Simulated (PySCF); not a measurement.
Gas-phase reaction: 4 CS2 + 4 N → S8 + 4 CN

Method: PySCF energies (xtb for GFN2) plus ideal-gas RRHO corrections (1 bar). Table values come from the NASA 1993 polynomials. After a fit of one offset per element over all species, the range-separated, M06-2X, PBE0/def2-QZVP and CCSD(T)/def2-TZVPP enthalpies, where run, lie to one side of the table for CN (+32 kJ/mol): a fault of the table's entry, another state or a shared error of the levels is possible; this was not checked at source. S°(298 K) at PBE0/def2-TZVP differs from the NASA 1993 table for S8 (-8 J/mol/K); whether the harmonic model or the table's entry is off was not settled. † marks an energy on the PBE0/def2-TZVP geometry and frequencies; other levels use their own. 6-31G* has spherical d functions here. Open shells (unrestricted): N (multiplicity 4), CN (multiplicity 2); the rest are closed-shell singlets. GFN2 has no spin-polarisation term. B3LYP is the form with VWN-RPA correlation. For this reaction the table lies outside the span of B3LYP, M06-2X, r2SCAN, ωB97M-V, ωB97X-V in their largest bases here; which side is off was not settled. The harmonic model lacks anharmonicity and excited electronic states, which grow with temperature; levels with a mode under 35 cm⁻¹ are left out. Soft modes under 120 cm⁻¹ make the harmonic entropy rough for S8. The table's entry may be an old estimate for S8, CN (not checked at source).

log10 K (1 bar standard state):

```
T (K)  table  B3LYP/6-31G*  B3LYP/def2-TZVP†  BLYP/def2-TZVP†  GFN2-xTB  PBE/def2-SVP
-----  -----  ------------  ----------------  ---------------  --------  ------------
500     35.0          10.1              22.9             34.8     211.4          33.3
1000     9.0          -3.3               2.9              8.8      97.1           8.5
1200     4.7          -5.6              -0.5              4.5      78.0           4.3
1800    -2.6          -9.3              -6.1             -2.8      46.2          -2.6
2500    -6.7         -11.4              -9.2             -6.9      28.4          -6.5
```
Ten kJ in ΔG° is worth 1.04 decades in K at 500 K and 0.21 at 2500 K.
